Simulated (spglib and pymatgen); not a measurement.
Film: Pr(PPt)2, I4/mmm (No. 139), a = b = 4.3032 Å, c = 19.2149 Å, α = β = γ = 90.00°.

Substrate: Cu, Fm-3m (No. 225), a = b = c = 3.5774 Å, α = β = γ = 90.00°; face (001).

### Question
Find a small coincidence cell for low-index faces of Pr(PPt)2 on Cu (001), and its misfit.

### Answer
One answer among several that fit: lattice matching after Zur and McGill, cells up to 250 Å², about 3 % in length and 1 % in angle, strain as put on the film; geometry alone, chemistry at the interface ignored.

```tsv
film face	film meshes	substrate meshes	area (Å²)	side 1 (Å)	side 2 (Å)	angle (°)	strain 1 (%)	strain 2 (%)
(001)	9	25	160.0	12.65	12.65	90.0	-2.0	-2.0
(100)	3	38	243.2	12.90	19.27	78.1	-0.1	-2.2
(110)	4	35	224.0	12.90	17.71	78.7	-2.7	-1.6
(101)	none	–	–	–	–	–	–	–
```

Cu: Coordinates from mp-30 of the Materials Project (computed, not measured).

Structure: Materials Project mp-1205688, relaxed with DFT. Analysis: spglib and pymatgen, 0.01 Å.
